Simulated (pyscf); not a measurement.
PySCF, gas phase, ωB97X-D3(BJ)/def2-SVP geometries. Correlated levels are frozen-core, on RHF or UHF. ΔMP2 is the change of the MP2 total energy from the triple- to the quadruple-zeta basis.

Question: What is the homolytic dissociation enthalpy (298 K, CCSD(T)/def2-TZVPP + ΔMP2(QZVPP)) of the C–F bond of `[C]=[C]([F])[F]` [singlet], to •C≡C–F + F•?

Answer: C–F to •C≡C–F + F•: 398.2 kJ/mol. The radicals are drawn with the spin at the cut bond; how far it spreads was not checked. :C=C(F)–F [singlet] lies 124.9 kJ/mol over its isomer F–C≡C–F, and others may lie lower still (electronic energy, ωB97M-D3(BJ)). The CCSD(T) − MP2 part came from the unnamed code, without density fitting, on the same reference. Left out: the spin-orbit lowering of F.
